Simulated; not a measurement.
Energy from pressure between two volumes: Li2O (I4mm, 3 atoms in the cell)

```
CELL_PARAMETERS angstrom
      0.00000     2.29845     2.29845
      2.29845     0.00000     2.29845
      2.29845     2.29845     0.00000
ATOMIC_POSITIONS crystal
  Li 0.25000 0.25000 0.25000
  Li 0.75000 0.75000 0.75000
  O  0.01088 0.01088 0.98912
```

Method: LDA (PW92), default PAW files made with PBE (plane waves).

Settings: basis.ecutwfc = 74.2 Ry; kpoints.mp_grid.grid = 9 9 9; hamiltonian.xc = lda; hamiltonian.pseudopotentials = {kind: paw} (the program's default PAW files); scf.occupations.method = fermi_dirac; scf.occupations.width = 0.0015 Ry. This cutoff ends a ladder whose last two steps agree within 1 meV/atom.

The second cell is the first with its lattice scaled by 0.98, at the same fractional positions.

The starting cell has typed, rounded lattice constants, without a prior relaxation at this level. Its lattice was rescaled by up to half a per cent. One atom was moved a little off its site on purpose. The program's pressure includes its estimate of the finite-basis (Pulay) stress.

| cell | volume (Å³/atom) | pressure (GPa) | F less the first cell's (meV/atom) |
|---|---|---|---|
| first | 8.0949 | -5.48 | 0.00 |
| second | 7.6189 | -0.56 | ? |

### Question
Estimate the energy of the second cell from the pressures, and the bulk modulus between the two volumes.

### Answer
With P = −dF/dV, the trapezoid gives ΔF ≈ −(P₁ + P₂)/2 · ΔV = −(-3.020 GPa) · (-0.4760 Å³) = -8.97 meV/atom (1 eV/Å³ = 160.22 GPa). The modulus at fixed fractional positions is B = −ΔP/Δln V = 81 GPa, a mean over the interval; zero pressure lies outside it, so this is not the modulus at equilibrium. P(V) is curved, so the trapezoid lies high by about |ΔV|³·B·(1 + B′)/(12·V̄²) = 0.37 meV/atom for an assumed B′ = 4, which leaves -9.34 meV/atom. The runs gave -9.35 meV/atom, a miss of 0.01 meV/atom. Cases were kept where this miss is small, so the page shows the method and is no test of it.

Left out of this page: 15 runs of the series outside the window shown, repeating another row's setting, or not comparable.

Keys are those of the program.
